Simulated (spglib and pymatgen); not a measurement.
# Rb3B12H12Cl structure problem

Space group R-3m, hexagonal axes (No. 166); a = 10.226 Å, b = 10.226 Å, c = 11.602 Å, α = 90.00°, β = 90.00°, γ = 120.00°

```json
[
 {"atom": "Rb", "site": "9e", "symmetry": ".2/m", "x": "0.0000", "y": "0.5000", "z": "0.0000"},
 {"atom": "B", "site": "18h", "symmetry": ".m", "x": "0.0938", "y": "0.1876", "z": "0.0275"},
 {"atom": "B", "site": "18h", "symmetry": ".m", "x": "0.1157", "y": "0.0579", "z": "0.1158"},
 {"atom": "H", "site": "18h", "symmetry": ".m", "x": "0.1604", "y": "0.3209", "z": "0.0486"},
 {"atom": "H", "site": "18h", "symmetry": ".m", "x": "0.1977", "y": "0.0988", "z": "0.1982"},
 {"atom": "Cl", "site": "3b", "symmetry": "-3m", "x": "0.0000", "y": "0.0000", "z": "0.5000"}
]
```

Question: Which lines does a powder of this crystal give with Co Kα radiation (λ = 1.79026 Å)?

Answer: Simulated powder pattern, Co Kα, λ = 1.79026 Å (kinematic, ideal powder, no thermal factors, no anomalous dispersion; the 30 strongest lines at most, above 1 %, up to 2θ = 90°):

```
2θ (°)  I/Imax (%)                    hkl
------  ----------  ---------------------
14.61          6.6             (1 0 -1 1)
24.99           99             (0 2 -2 1)
26.77           27                 (0003)
29.47          100             (2 0 -2 2)
32.32           28             (2 1 -3 1)
33.74           31             (1 1 -2 3)
40.99           40             (2 2 -4 0)
43.30           35             (0 2 -2 4)
43.74           19             (1 3 -4 1)
44.85           15  (3 0 -3 3)+(0 3 -3 3)
48.61           13             (4 0 -4 1)
49.63           28             (2 2 -4 3)
51.28           16             (0 4 -4 2)
51.64          8.2             (2 0 -2 5)
53.14          6.1             (3 2 -5 1)
55.15          6.1                 (0006)
55.99          5.9             (1 2 -3 5)
61.14           11             (4 0 -4 4)
62.37          7.9  (1 4 -5 3)+(4 1 -5 3)
64.10          6.1             (3 1 -4 5)
65.42           12             (2 4 -6 1)
67.65           22             (4 2 -6 2)
67.95          6.8             (0 4 -4 5)
70.43          6.5             (0 2 -2 7)
70.96           16             (2 2 -4 6)
76.26           16             (2 4 -6 4)
80.95          7.5  (6 0 -6 3)+(0 6 -6 3)
81.00          5.8             (2 0 -2 8)
82.51          7.4             (4 2 -6 5)
88.89          6.4             (4 4 -8 0)
```

The structure is the DFT-relaxed one (GGA, GGA+U or r2SCAN) of Materials Project entry mp-24798. Analysis: spglib and pymatgen, 0.01 Å.
